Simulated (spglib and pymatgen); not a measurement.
# MnCoSn4: one structure

```yaml
crystal:
  lattice:
    - [-3.27961, 3.27961, 2.71034]
    - [3.27961, -3.27961, 2.71034]
    - [3.27961, 3.27961, -2.71034]
  atoms:
    - { symbol: Mn, position: [0.50000, 0.50000, 0.00000] }
    - { symbol: Co, position: [0.00000, 0.00000, 0.00000] }
    - { symbol: Sn, position: [0.91399, 0.41399, 0.82798] }
    - { symbol: Sn, position: [0.41399, 0.58601, 0.50000] }
    - { symbol: Sn, position: [0.58601, 0.08601, 0.17202] }
    - { symbol: Sn, position: [0.08601, 0.91399, 0.50000] }
```

Task: Write the same structure as an XYZ file.

Result: 
```xyz
6
Lattice="-3.2796 3.2796 2.7103 3.2796 -3.2796 2.7103 3.2796 3.2796 -2.7103" Properties=species:S:1:pos:R:3 pbc="T T T"
Mn     0.0000     0.0000     2.7103
Co     0.0000     0.0000     0.0000
Sn     1.0756     4.3552     1.3552
Sn     2.2040     1.0756     1.3552
Sn    -1.0756     2.2040     1.3552
Sn     4.3552    -1.0756     1.3552
```

Structure: Materials Project mp-1221689, relaxed with DFT. (spglib and pymatgen; tolerance 0.01 Å.)
